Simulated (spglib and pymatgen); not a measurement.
```cif
data_O24Pb9V6
_chemical_formula_sum 'V6 Pb9 O24'
_space_group_name_H-M_alt 'R-3m :H'
_space_group_IT_number 166
_space_group_name_Hall '-R 3 2"'
_cell_length_a 5.81319
_cell_length_b 5.81319
_cell_length_c 20.27589
_cell_angle_alpha 90.000
_cell_angle_beta 90.000
_cell_angle_gamma 120.000
loop_
_atom_site_label
_atom_site_type_symbol
_atom_site_symmetry_multiplicity
_atom_site_Wyckoff_symbol
_atom_site_fract_x
_atom_site_fract_y
_atom_site_fract_z
_atom_site_occupancy
V1 V 6 c 0.00000 0.00000 0.40448 1
Pb1 Pb 6 c 0.00000 0.00000 0.20090 1
Pb2 Pb 3 a 0.00000 0.00000 0.00000 1
O1 O 6 c 0.00000 0.00000 0.31960 1
O2 O 18 h 0.16864 0.33729 0.09947 1
```

Decompose the zone-centre vibrations into irreducible representations and say which are IR or Raman active.

Point group -3m, 13 atoms in the primitive cell, 39 modes. Γ = 5A1g + A2g + 6Eg + A1u + 6A2u + 7Eu. Acoustic: A2u + Eu. IR active: 5A2u + 6Eu. Raman active: 5A1g + 6Eg. Silent: A2g + A1u. (Labels as in phonopy's character tables, standard setting.)

The structure is the DFT-relaxed one (GGA, GGA+U or r2SCAN) of Materials Project entry mp-21322. Worked out with spglib and pymatgen to 0.01 Å.
